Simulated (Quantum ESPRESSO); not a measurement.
Field gradients of BaO from a PBE PAW density (pw.x of a modified build of Quantum ESPRESSO, JTH datasets) with the all-electron reconstruction of Petrilli and co-workers, 22.5 Ha, k-mesh 7×7×4 through Γ:

```yaml
crystal:
  lattice:
    - [3.85682, 0.00000, 0.00000]
    - [-1.92841, 3.34010, 0.00000]
    - [0.00000, 0.00000, 6.52112]
  atoms:
    - { symbol: Ba, position: [0.33333, 0.66667, 0.25000] }
    - { symbol: Ba, position: [0.66667, 0.33333, 0.75000] }
    - { symbol: O, position: [0.00000, 0.00000, 0.50000] }
    - { symbol: O, position: [0.00000, 0.00000, 0.00000] }
```
The cell was made here from a computed Materials Project entry: strained by -2 % along the unique axis and by +1 % across it, atoms relaxed (PBE without dispersion, pw.x of Quantum ESPRESSO, symmetry kept). The parent is BaO in P6₃/mmc; whether this form has been observed was not checked. Stability against distortions was not tested.

Vzz is the sum of three terms, each taken along its main axis: the smooth valence density, the ions (nucleus and frozen core) with the augmentation charges of all other spheres, and the all-electron minus smooth density in the atom's own sphere. The split hangs on the datasets.  Cores are frozen. Against all-electron runs on small test molecules, this scheme's |Vzz| missed by −2 to +6 % on O. Ba had no test against all-electron runs. Spin–orbit coupling is left out, a limit on Ba.

```
site             smooth valence density  ions and other spheres  own sphere  Vzz (a.u.)
---------------  ----------------------  ----------------------  ----------  ----------
Ba (atoms 1, 2)                  -0.010                  -0.002         ___         ___
O (atoms 3, 4)                   -0.051                   0.040         ___         ___
```

**Question.** What belongs in the gaps?

**Answer.** 
- Ba (atoms 1, 2), own sphere: -0.914
- Ba (atoms 1, 2), Vzz (a.u.): -0.926
- O (atoms 3, 4), own sphere: -0.042
- O (atoms 3, 4), Vzz (a.u.): -0.053
